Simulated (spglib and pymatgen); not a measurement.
Space group P-62m (No. 189); a = b = 7.759 Å, c = 3.844 Å, α = β = 90.00°, γ = 120.00°

| atom | site | symmetry | x | y | z |
|---|---|---|---|---|---|
| Sm | 3g | m2m | 0.3975 | 0.3975 | 0.5000 |
| Hg | 3f | m2m | 0.0000 | 0.2680 | 0.0000 |
| Pd | 1b | -62m | 0.0000 | 0.0000 | 0.5000 |
| Pd | 2c | -6.. | 0.3333 | 0.6667 | 0.0000 |

List all atoms of the conventional cell.

9 atoms, in fractional coordinates:

| atom | x | y | z |
|---|---|---|---|
| Sm | 0.0000 | 0.6025 | 0.5000 |
| Sm | 0.3975 | 0.3975 | 0.5000 |
| Sm | 0.6025 | 0.0000 | 0.5000 |
| Hg | 0.0000 | 0.2680 | 0.0000 |
| Hg | 0.2680 | 0.0000 | 0.0000 |
| Hg | 0.7320 | 0.7320 | 0.0000 |
| Pd | 0.0000 | 0.0000 | 0.5000 |
| Pd | 0.3333 | 0.6667 | 0.0000 |
| Pd | 0.6667 | 0.3333 | 0.0000 |

Coordinates from mp-567912 of the Materials Project (computed, not measured). Worked out with spglib and pymatgen to 0.01 Å.
